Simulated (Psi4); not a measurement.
Complex: CH4 (SMILES C) (first 5 atoms) with C3H8O (SMILES CC(C)O); geometry from B3LYP-D3(BJ)/def2-TZVP, rigid monomers moved along the line of their centres of mass till H3···O9 is 3.61 Å.
(charge 0, multiplicity 1):
```xyz
17

C     -0.024     0.086     0.257
H      0.551     0.997     0.425
H     -0.028    -0.517     1.164
H     -1.047     0.350    -0.010
H      0.427    -0.477    -0.560
C      1.273     0.701     5.232
C      0.012    -0.116     5.483
C     -1.253     0.642     5.130
O      0.005    -1.311     4.690
H      1.278     1.605     5.845
H      1.333     0.991     4.182
H      2.169     0.126     5.482
H     -0.026    -0.394     6.545
H     -2.130     0.016     5.296
H     -1.236     0.939     4.079
H     -1.345     1.540     5.743
H      0.819    -1.798     4.861
```

The numbers are results of SAPT0/jun-cc-pV(D+d)Z in Psi4, not measurements.

Question: Which attractive term is largest, and how does the interaction split up?

Answer: electrostatics -0.14, exchange 0.08, induction -0.03, dispersion -0.32, total -0.41 kcal/mol; the largest attraction is dispersion.
